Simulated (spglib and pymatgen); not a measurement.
**Nb$_{4}$Fe$_{2}$N: one structure**

```
Nb4Fe2N
1.0
    0.00000     5.86001     5.86001
    5.86001     0.00000     5.86001
    5.86001     5.86001     0.00000
Nb Fe N
16 8 4
Cartesian
  7.32501   4.39501   4.39501
  4.39501   4.39501   7.32501
  4.39501   7.32501   4.39501
  7.32501   7.32501   7.32501
  5.86001   5.86001   9.54924
  2.93000   2.93000   0.75922
  5.86001   5.86001   2.17078
  2.93000   2.93000   5.10079
  9.54924   5.86001   5.86001
  0.75922   2.93000   2.93000
  2.17078   5.86001   5.86001
  5.10079   2.93000   2.93000
  5.86001   9.54924   5.86001
  2.93000   0.75922   2.93000
  5.86001   2.17078   5.86001
  2.93000   5.10079   2.93000
  4.91198   6.80804   6.80804
  7.84198   7.84198   9.73805
  6.80804   4.91198   6.80804
  9.73805   9.73805   9.73805
  4.91198   4.91198   4.91198
  7.84198   9.73805   7.84198
  6.80804   6.80804   4.91198
  9.73805   7.84198   7.84198
  1.46500   4.39501   4.39501
  4.39501   4.39501   1.46500
  4.39501   1.46500   4.39501
  1.46500   1.46500   1.46500
```

Problem. What is the symmetry of this crystal? Give space group, standard cell and sites.

Solution. Cubic, point group m-3m, Pearson symbol cF112; the primitive cell holds 28 atoms. Sites, in one of the equivalent choices of origin:

Space group Fd-3m, origin choice 1 (No. 227); a = b = c = 11.7200 Å, α = β = γ = 90.00°

```
atom  site  symmetry       x       y       z
----  ----  --------  ------  ------  ------
Nb     16c      .-3m  0.1250  0.1250  0.1250
Nb     48f      2.mm  0.0000  0.0000  0.3148
Fe     32e       .3m  0.3309  0.3309  0.3309
N      16d      .-3m  0.6250  0.6250  0.6250
```

Structure: Materials Project mp-1194188, relaxed with DFT. Analysis: spglib and pymatgen, 0.01 Å.
